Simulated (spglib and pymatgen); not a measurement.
La4Ho11S22: a form to analyse

The cell below is in an arbitrary setting: basis, origin, orientation and order of atoms are not standard.

```xyz
37
Lattice="-19.9687 -1.9890 11.3995 39.6499 0.0000 -11.3995 -0.2875 0.0000 11.3995" Properties=species:S:1:pos:R:3 pbc="T T T"
Ho    14.1910    -0.6361     3.2369
Ho     3.3075    -0.6361    11.1892
Ho    29.6742    -0.6361     2.2201
Ho    19.5386    -0.6361    -1.5327
Ho    21.8533    -0.6361     3.1400
Ho    11.5668    -0.6361    -0.8715
Ho    -1.9937    -0.6361     2.5655
Ho     8.6551    -0.6361     6.4196
Ho    25.1272    -0.6361    -4.3084
Ho     0.9927    -0.6361     6.5165
Ho    32.8217    -0.6361    -3.9630
La    25.9169    -0.6361     3.0853
La    15.6609    -0.6361    -0.7347
La     7.1851    -0.6361    10.3912
La    -3.0709    -0.6361     6.5713
S     18.8073    -0.6361     7.0158
S     22.4147    -0.6361     5.8554
S     33.0952    -0.6361    -1.2306
S     14.7831    -0.6361     7.6975
S     -6.1221    -0.6361     4.8807
S     -4.8063    -0.6361    12.9527
S     21.5818    -0.6361     0.4839
S      8.0630    -0.6361     1.9590
S      6.1192    -0.6361     5.3652
S     27.6524    -0.6361    -3.2962
S     28.9682    -0.6361     4.7758
S      4.6904    -0.6361     8.7964
S     18.1557    -0.6361     0.8601
S     11.0449    -0.6361     7.8047
S     29.4007    -0.6361    -0.5124
S     16.7269    -0.6361     4.2913
S      4.0387    -0.6361     2.6407
S     25.3371    -0.6361     0.1681
S      1.2642    -0.6361     9.1726
S      0.4314    -0.6361     3.8012
S     -2.4910    -0.6361     9.4884
S     11.8012    -0.6361     1.8519
```

Problem. Reduce this cell to its standard setting and name the space group.

Solution. Monoclinic, point group 2/m, Pearson symbol mS74; the primitive cell holds 37 atoms. Sites, in one of the equivalent choices of origin:

Space group C2/m (No. 12); a = 39.362 Å, b = 3.978 Å, c = 11.403 Å, α = 90.00°, β = 91.44°, γ = 90.00°

```tsv
atom	site	symmetry	x	y	z
La	4i	m	0.1041	0.0000	0.0120
La	4i	m	0.3671	0.0000	0.3471
Ho	4i	m	0.2979	0.5000	0.0580
Ho	4i	m	0.4620	0.0000	0.2712
Ho	4i	m	0.1577	0.5000	0.3015
Ho	4i	m	0.2639	0.0000	0.3519
Ho	4i	m	0.0693	0.0000	0.3604
Ho	2a	2/m	0.0000	0.0000	0.0000
S	4i	m	0.0872	0.0000	0.7517
S	4i	m	0.1890	0.0000	0.6919
S	4i	m	0.2799	0.0000	0.5901
S	4i	m	0.4457	0.0000	0.4954
S	4i	m	0.1344	0.0000	0.4529
S	4i	m	0.0929	0.5000	0.2127
S	4i	m	0.4533	0.0000	0.0315
S	4i	m	0.3505	0.0000	0.0912
S	4i	m	0.1685	0.0000	0.1519
S	4i	m	0.0077	0.0000	0.2389
S	4i	m	0.2553	0.0000	0.1189
```

Structure: Materials Project mp-1199201, relaxed with DFT. Analysis: spglib and pymatgen, 0.01 Å.
